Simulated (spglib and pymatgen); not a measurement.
A powder of Hf10CuSn7 is trigonal.

Simulated powder pattern, Cu Kα, λ = 1.54184 Å (kinematic, ideal powder, no thermal factors, no anomalous dispersion; the 18 strongest lines at most, above 1 %, up to 2θ = 90°):

```
2θ (°)  I/Imax (%)
------  ----------
25.70          6.2
30.65          7.4
31.71           11
35.34           62
36.09           80
37.22          100
46.54           13
52.82           27
55.95           13
57.56           15
58.73          8.5
63.82          8.5
65.64           15
68.41          9.0
72.31           12
75.56           18
88.37          6.4
88.59          6.7
```

Question: Assign Miller indices and find the cell.

Answer: Centring P, a = b = 8.6203 Å, c = 5.8340 Å, α = β = 90.00°, γ = 120.00°. Lines: 25.70° (1 1 -2 1)+(2 -1 -1 1), 30.65° (0002), 31.71° (2 1 -3 0), 35.34° (2 1 -3 1)+(3 -1 -2 1), 36.09° (3 0 -3 0), 37.22° (2 -1 -1 2)+(1 1 -2 2), 46.54° (4 -1 -3 1)+(3 1 -4 1), 52.82° (2 2 -4 2)+(4 -2 -2 2), 55.95° (5 -2 -3 1)+(3 2 -5 1), 57.56° (2 1 -3 3)+(3 -1 -2 3), 58.73° (4 0 -4 2), 63.82° (0004), 65.64° (5 -1 -4 2)+(4 1 -5 2), 68.41° (4 2 -6 1)+(6 -2 -4 1), 72.31° (5 1 -6 1)+(6 -1 -5 1), 75.56° (3 0 -3 4), 88.37° (7 -2 -5 2)+(5 2 -7 2), 88.59° (5 1 -6 3)+(6 -1 -5 3). The structure behind the pattern has space group P-31m (No. 162); the lines alone need not fix it.

The structure is the DFT-relaxed one (GGA, GGA+U or r2SCAN) of Materials Project entry mp-1224607. (spglib and pymatgen; tolerance 0.01 Å.)
